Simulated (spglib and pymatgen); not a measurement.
# EuAgSb in P6₃/mmc

Space group P6₃/mmc (No. 194); a = 4.7600 Å, b = 4.7600 Å, c = 8.3011 Å, α = 90.00°, β = 90.00°, γ = 120.00°

```
atom  site  symmetry       x       y       z
----  ----  --------  ------  ------  ------
Eu      2a      -3m.  0.0000  0.0000  0.0000
Ag      2d      -6m2  0.6667  0.3333  0.2500
Sb      2c      -6m2  0.3333  0.6667  0.2500
```

In a 2×2×2 supercell of the conventional cell, repeated periodically, the Sb atom at (0.3333, 0.6667, 0.2500) of the first cell is replaced by Sc; no atom relaxes.

Task: What space group results, and how do the sites split?

Result: Hexagonal, point group -6m2 (order 12, from 24), Pearson symbol hP48. Geometry alone; nothing is said of energy. Sites in one of the equivalent settings:

Space group P-6m2 (No. 187); a = b = 9.5200 Å, c = 16.6023 Å, α = β = 90.00°, γ = 120.00°

| atom | site | symmetry | x | y | z |
|---|---|---|---|---|---|
| Eu | 6n | .m. | 0.3333 | 0.1667 | 0.1250 |
| Eu | 6n | .m. | 0.3333 | 0.1667 | 0.3750 |
| Eu | 2h | 3m. | 0.3333 | 0.6667 | 0.1250 |
| Eu | 2h | 3m. | 0.3333 | 0.6667 | 0.3750 |
| Ag | 2g | 3m. | 0.0000 | 0.0000 | 0.2500 |
| Ag | 6n | .m. | 0.5000 | 0.5000 | 0.2500 |
| Ag | 3j | mm2 | 0.1667 | 0.3333 | 0.0000 |
| Ag | 3k | mm2 | 0.1667 | 0.3333 | 0.5000 |
| Ag | 1e | -6m2 | 0.6667 | 0.3333 | 0.0000 |
| Ag | 1f | -6m2 | 0.6667 | 0.3333 | 0.5000 |
| Sc | 1a | -6m2 | 0.0000 | 0.0000 | 0.0000 |
| Sb | 1b | -6m2 | 0.0000 | 0.0000 | 0.5000 |
| Sb | 3j | mm2 | 0.0000 | 0.5000 | 0.0000 |
| Sb | 3k | mm2 | 0.5000 | 0.5000 | 0.5000 |
| Sb | 6n | .m. | 0.1667 | 0.3333 | 0.2500 |
| Sb | 2i | 3m. | 0.6667 | 0.3333 | 0.2500 |

Structure: Materials Project mp-22707, relaxed with DFT. Worked out with spglib and pymatgen to 0.01 Å.
